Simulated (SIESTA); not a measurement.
**Converging the k-point mesh at a smearing width of 0.3 eV: Pt (Fm-3m, 1 atom in the cell)**

```
CELL_PARAMETERS angstrom
      0.00000     1.95412     1.95412
      1.95412     0.00000     1.95412
      1.95412     1.95412     0.00000
ATOMIC_POSITIONS crystal
  Pt 0.00000 0.00000 0.00000
```

Method: GGA PBEsol, numerical atomic orbitals DZP, PseudoDojo PBEsol standard norm-conserving potentials (rewritten from UPF to PSML) in SIESTA.

Base settings: XC.functional = GGA; XC.authors = PBEsol; potentials = PseudoDojo PBEsol standard; PAO.BasisSize = DZP; PAO.EnergyShift = 0.005 Ry; MeshCutoff = 400 Ry; kgrid.MonkhorstPack = 7 7 7; OccupationFunction = MP; OccupationMPOrder = 0; ElectronicTemperature = 0.1 eV.

In this ladder: ElectronicTemperature = 0.3 eV.

Core times come from one kind of shared machine, to one figure; runs under 30 s give none.

The starting cell has typed, rounded lattice constants, without a prior relaxation at this level. Its lattice was rescaled by up to half a per cent. Spin polarisation is off. Values carry the incompleteness of an atom-centred basis. In the base run, with a pressure of about 4 GPa the cell is away from its equilibrium volume at this level.

| kgrid.MonkhorstPack | free energy less the last step's (meV/atom) | pressure (GPa) | core time / last (rough) |
|---|---|---|---|
| 5 5 5 | 278.99 | 8.15 | – |
| 6 6 6 | -96.99 | -0.03 | – |
| 7 7 7 | 27.90 | 4.15 | – |
| 9 9 9 | -23.46 | 2.40 | – |
| 11 11 11 | -8.42 | 2.48 | – |
| 13 13 13 | 4.21 | 2.78 | – |
| 16 16 16 | -0.70 | 2.73 | 0.3 |
| 19 19 19 | -1.13 | 2.75 | 0.5 |
| 23 23 23 | 0.26 | 2.78 | 0.7 |
| 28 28 28 | 0.00 | 2.78 | 1 |

Coarsest kgrid.MonkhorstPack that holds the pressure within 0.5 GPa of the last step, with all finer ones: 9 9 9; the step before is off by 1.4 GPa.

Coarsest kgrid.MonkhorstPack that holds the free energy within 5 meV/atom of the last step, with all finer ones: 13 13 13; the step before is off by 8.4 meV/atom.
